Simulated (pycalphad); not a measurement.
Source of the numbers: pycalphad with the COST 507 light-alloy database (1999); pressure 1 atm. These are 1990s assessments: newer ones move some temperatures and phases.

Molar enthalpy of Al-71.35Cu (wt.%) in equilibrium (SER reference):

```csv
T (K),H (kJ/mol),phases
2050,47.46,LIQUID
1970,44.93,LIQUID
1890,42.40,LIQUID
1810,39.87,LIQUID
1730,37.34,LIQUID
1650,34.81,LIQUID
1570,32.28,LIQUID
1490,29.75,LIQUID
1410,27.22,LIQUID
1330,24.69,LIQUID
1250,22.18,LIQUID
1170,19.70,LIQUID
1130,18.47,LIQUID
1090,12.98,LIQUID + ALCU_EPSILON
1010,6.15,ALCU_EPSILON + LIQUID
930,1.75,ALCU_EPSILON + LIQUID
890,-3.67,ALCU_ETA + ALCU_EPSILON
850,-5.12,ALCU_ETA + ALCU_ZETA
770,-7.65,ALCU_ETA + ALCU_ZETA
690,-10.03,ALCU_ETA + ALCU_ZETA
610,-12.31,ALCU_ETA + ALCU_ZETA
530,-14.51,ALCU_ETA + ALCU_ZETA
```

Cooling from 1130 K to 890 K, across the freezing range, releases 22.1 kJ/mol, or 484 J/g. The slope is 31 J/(mol K) in the liquid and 36 J/(mol K) just below the solidus, where it includes any heat of precipitation. Liquidus 1119 K, solidus 898 K. Changes were sought between steps of 40 K, so a narrower field can be missed.

Database names, with the compositions (at.%) that they take in these runs: ALCU_EPSILON: Cu 54-57 Al 43-46; ALCU_ETA: Cu 50 Al 49; ALCU_ZETA: Cu 55 Al 45.
